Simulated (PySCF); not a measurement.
Gas-phase reaction: 5 C4H8 (isobutene) ⇌ 4 C3H4 (propyne) + 4 C2H6

Energies from PySCF, thermal terms from the rigid-rotor harmonic-oscillator model, ideal gas at 1 bar. 'Table' is the NASA 1993 thermochemical table (part measured, part estimated). † marks an energy on the PBE0/def2-TZVP geometry and frequencies; other levels use their own. 6-31G* has spherical d functions here. All species are closed-shell singlets. B3LYP is the form with VWN-RPA correlation. The harmonic model lacks anharmonicity and excited electronic states, which grow with temperature; levels with a mode under 35 cm⁻¹ are left out. Internal rotation in C4H8 (isobutene), C2H6 is treated as a harmonic vibration of one conformer, which makes the entropy rough.

log10 K (1 bar standard state):

| T (K) | table | B3LYP/6-31G* | BLYP/def2-TZVP† | HF/6-31G* | HF/def2-TZVP† |
|---|---|---|---|---|---|
| 600 | -19.2 | -19.6 | -10.9 | -15.0 | -12.6 |
| 800 | -8.6 | -8.9 | -2.4 | -5.5 | -3.7 |
| 1600 | 6.9 | 6.7 | 9.7 | 8.3 | 9.0 |
| 1800 | 8.6 | 8.3 | 10.9 | 9.7 | 10.4 |
| 2000 | 9.9 | 9.6 | 11.9 | 10.8 | 11.4 |
Ten kJ in ΔG° is worth 0.87 decades in K at 600 K and 0.26 at 2000 K.
